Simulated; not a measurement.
**One base run on NaLaS2 (P1, 4 atoms in the cell) and variants with one or two settings moved**

```xyz
4
Lattice="4.2020 0.0000 0.0000 0.0000 4.2020 0.0000 0.0000 0.0000 5.6556" Properties=species:S:1:pos:R:3 pbc="T T T"
Na     0.0045     0.0139    -0.0063
La     2.0964     2.0828     2.8367
S     -0.0063    -0.0086     2.8231
S      2.1073     2.1139     0.0021
```

Base run A: HSE06, default PAW files made with PBE, self-consistent single point.

Its settings: basis.ecutwfc = 420 eV; kpoints.mp_grid.grid = 4 4 3; hamiltonian.xc = hse06; hamiltonian.pseudopotentials = {kind: paw} (the program's default PAW files); scf.occupations.method = fixed.

The starting cell comes from a database of computed structures (which also holds hypothetical and non-ambient phases and stackings), without a prior relaxation at this level. Its atoms were displaced at random from the sites of space group no. 123. The program's pressure includes its estimate of the finite-basis (Pulay) stress.

ΔF is the free energy per atom less that of run A. A dash stands where there is no value to compare (another energy zero or no entropy term, no result, no spin, no clean gap, or a mesh too coarse for one). Total energies depend on the potentials, the functional and any Hubbard or dispersion term, so they are compared only between runs that share all of them.

```json
[
 {"run": "A", "change": "base", "ΔF (meV/atom)": "0.00", "pressure (GPa)": "-0.46", "largest force (eV/Å)": "0.039", "gap on the mesh (eV)": "1.547", "k-points": "26"},
 {"run": "B", "change": "hamiltonian.xc: hse06 → pbesol [PBEsol]", "ΔF (meV/atom)": "–", "pressure (GPa)": "-1.90", "largest force (eV/Å)": "0.037", "gap on the mesh (eV)": "0.744", "k-points": "26"},
 {"run": "C", "change": "hamiltonian.xc: hse06 → pbe0 [PBE0]", "ΔF (meV/atom)": "–", "pressure (GPa)": "-0.48", "largest force (eV/Å)": "0.040", "gap on the mesh (eV)": "2.255", "k-points": "26"},
 {"run": "D", "change": "kpoints.mp_grid.grid: 4 4 3 → 3 3 2", "ΔF (meV/atom)": "36.0", "pressure (GPa)": "-0.03", "largest force (eV/Å)": "0.031", "gap on the mesh (eV)": "1.517", "k-points": "10"},
 {"run": "E", "change": "kpoints.mp_grid.grid: 4 4 3 → 3 3 3", "ΔF (meV/atom)": "8.9", "pressure (GPa)": "-0.33", "largest force (eV/Å)": "0.035", "gap on the mesh (eV)": "1.572", "k-points": "14"},
 {"run": "F", "change": "scf.convergence.dr2_threshold: default (1e-07 eV) → 0.001 eV", "ΔF (meV/atom)": "0.00", "pressure (GPa)": "-0.46", "largest force (eV/Å)": "0.039", "gap on the mesh (eV)": "1.547", "k-points": "26"},
 {"run": "G", "change": "scf.mixing.preconditioner: default (the program chose none) → local_kerker", "ΔF (meV/atom)": "0.00", "pressure (GPa)": "-0.46", "largest force (eV/Å)": "0.039", "gap on the mesh (eV)": "1.547", "k-points": "26"},
 {"run": "H", "change": "scf.exx.singularity: default → gygi_baldereschi", "ΔF (meV/atom)": "–", "pressure (GPa)": "-0.46", "largest force (eV/Å)": "0.039", "gap on the mesh (eV)": "1.547", "k-points": "26"},
 {"run": "I", "change": "scf.self_checks: default → high", "ΔF (meV/atom)": "0.00", "pressure (GPa)": "-0.46", "largest force (eV/Å)": "0.039", "gap on the mesh (eV)": "1.547", "k-points": "26"},
 {"run": "J", "change": "scf.mixing.algorithm: default (the program chose MSR1) → broyden; scf.mixing.beta: default → 0.2", "ΔF (meV/atom)": "0.00", "pressure (GPa)": "-0.46", "largest force (eV/Å)": "0.039", "gap on the mesh (eV)": "1.547", "k-points": "26"}
]
```

Run G against A: The free energy hardly moves (within 1 meV/atom), the pressure stays at -0.46 GPa, the largest force stays at 0.039 eV/Å and the gap on the mesh stays at 1.547 eV.

Run E against A: The free energy goes up by 8.9 meV/atom, the pressure goes from -0.46 to -0.33 GPa, the largest force goes from 0.039 to 0.035 eV/Å and the gap on the mesh goes from 1.547 to 1.572 eV.

Keys are those of the program.
